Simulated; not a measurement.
**Length of the bonds of metal (Å)**

A. MgO (rock salt, Fm-3m)
B. MnO (R-3m), antiparallel moments

Plane-wave PAW calculations with the program, its PAW set soft_1. Each column's cells are at rest at that level. No structure search was made; lower ones may exist. No Hubbard U is applied. Atoms count as bonded under 1.18 times the sum of their covalent radii (1.35 for H and a metal); two metal atoms count in their first shell alone, and not where both have two or more other neighbours (but for close pairs of Ga, In, Hg or Tl). Mean, with the range where bonds differ.

```tsv
cell	PBE	r2SCAN (own geometry)
A	2.127	2.104
B	2.218	…
```

Q: Some entries are withheld; supply them.

A: 
- B, r2SCAN (own geometry): 2.208
